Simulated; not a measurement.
## Habitual settings against a tight run: GeTePb2Se2 (P1, 6 atoms in the cell)

Self-consistent single point.

```
CELL_PARAMETERS angstrom
      4.32053     0.00000     0.00000
     -2.16026     3.74169     0.00000
      0.00000     0.00000    10.83392
ATOMIC_POSITIONS crystal
  Ge 0.99748 0.99921 0.00327
  Te 0.64212 0.31774 0.85661
  Pb 0.66150 0.33147 0.31538
  Pb 0.35070 0.67231 0.65801
  Se 0.34269 0.67268 0.16112
  Se 0.00552 0.00659 0.50559
```

Method of the run: PBEsol, PAW files made with PBE (plane waves).

Base settings: basis.ecutwfc = 420 eV; kpoints.mp_grid.grid = 5 5 2; hamiltonian.xc = pbesol; hamiltonian.pseudopotentials = {kind: paw} (the program's default PAW files); scf.occupations.method = fixed.

Tight run (finer mesh or higher cutoff; not a proven limit): basis.ecutwfc: 420 eV → 590 eV; kpoints.mp_grid.grid: 5 5 2 → 7 7 3; scf.convergence.dr2_threshold: default (1e-07 eV) → 1e-09 eV. It gave top of the valence band (on the code's own zero) 8.06 eV; gap on the k-point mesh 0.90 eV; pressure -2.30 GPa; largest force (vector length) 0.509 eV/Å.

Quick runs, as changes from the base:
- A: the base itself
- B: basis.ecutwfc: 420 eV → 210 eV; kpoints.mp_grid.grid: 5 5 2 → 2 2 2; hamiltonian.xc: pbesol → lda; kpoints.mp_grid.shift: default → 0.5 0.5 0.5 [LDA (PW92)]
- C: kpoints.mp_grid.grid: 5 5 2 → 4 4 4; hamiltonian.xc: pbesol → lda; scf.occupations.method: fixed → gaussian; scf.occupations.width: default → 0.136 eV; scf.convergence.dr2_threshold: default (1e-07 eV) → 0.001 eV [LDA (PW92)]
- D: basis.ecutwfc: 420 eV → 295 eV; kpoints.mp_grid.grid: 5 5 2 → 4 4 4
- E: kpoints.mp_grid.grid: 5 5 2 → 3 3 3; hamiltonian.xc: pbesol → b3lyp [B3LYP]
- F: kpoints.mp_grid.grid: 5 5 2 → 3 3 3; hamiltonian.xc: pbesol → hse06 [HSE06]

Dashes: time of A, B, C, D, under 30 s; energy of B, C, E, F, another energy zero; gap of C, left out as unsure on this mesh or at this smearing; count of E, F, another kind of functional, whose work the count does not hold.

Gaps are read on each run's own mesh, which may miss the band edges.

† marks runs with another functional, U, potentials or spin treatment: their distance from the tight run is not a convergence error alone.

The count of work is k-points × plane waves × bands × iterations; it is no time. Core times come from one kind of shared machine and are given to one figure; runs under 30 s give none.

Pressures in the table are the program's without its Pulay estimate, at a fixed set of plane waves; the tight run's value above holds the estimate.

The starting cell comes from a database of computed structures (which also holds hypothetical and non-ambient phases and stackings), without a prior relaxation at this level. Its atoms were displaced at random from the sites of space group no. 156. Spin-orbit coupling is off.

| run | energy less tight (meV/atom) | pressure less tight (GPa) | largest miss in a force vector (eV/Å) | gap on the mesh less tight (eV) | count of work / tight | core time / tight (rough) |
|---|---|---|---|---|---|---|
| A | -0.8 | -0.06 | 0.070 | -0.037 | 0.18 | – |
| B† | – | -94.65 | 0.338 | 0.459 | 0.0088 | – |
| C† | – | -1.53 | 0.177 | – | 0.13 | – |
| D | 46.6 | -3.32 | 0.131 | -0.440 | 0.14 | – |
| E† | – | 4.67 | 0.272 | 0.948 | – | 2 |
| F† | – | 1.39 | 0.337 | 0.460 | – | 3 |

The base run finds a smaller gap than the tight one, whose mesh may miss a band edge.

Among the runs at the tight run's level, the energy misses run from 0.8 to 46.6 meV/atom.

Left out of this page: 2 runs of the series outside the window shown, repeating another row's setting, or not comparable.

Keys are those of the program.
